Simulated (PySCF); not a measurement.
Gas-phase reaction: 2 BrCl → Br2 + Cl2

Method: PySCF energies plus ideal-gas RRHO corrections (1 bar). † marks an energy on the PBE0/def2-TZVP geometry and frequencies. MP2 freezes the core. All species are closed-shell singlets. B3LYP is the form with VWN-RPA correlation. Br: all electrons, no relativistic terms. MP2 isn't extrapolated to the basis-set limit; its ΔH°(298 K) is 0.5 kJ in def2-SVP and 2.2 kJ in def2-TZVPP. The harmonic model lacks anharmonicity and excited electronic states, which grow with temperature; levels with a mode under 35 cm⁻¹ are left out.

| level | ΔE electronic, kJ | ΔH°(298 K), kJ | ΔS°(298 K), J/K | ΔG°(1600 K), kJ |
|---|---|---|---|---|
| B3LYP/def2-TZVP† | 2 | 2 | -12 | 20 |
| MP2/def2-SVP† | 0 | 0 | -12 | 19 |
| PBE0/def2-SVP† | 3 | 3 | -12 | 22 |
| r2SCAN/def2-TZVP† | 1 | 1 | -12 | 20 |
| ωB97X-V/def2-TZVP† | 2 | 2 | -12 | 20 |
ΔH° is lowest at MP2/def2-SVP† and highest at PBE0/def2-SVP†. No reference value is set beside these.
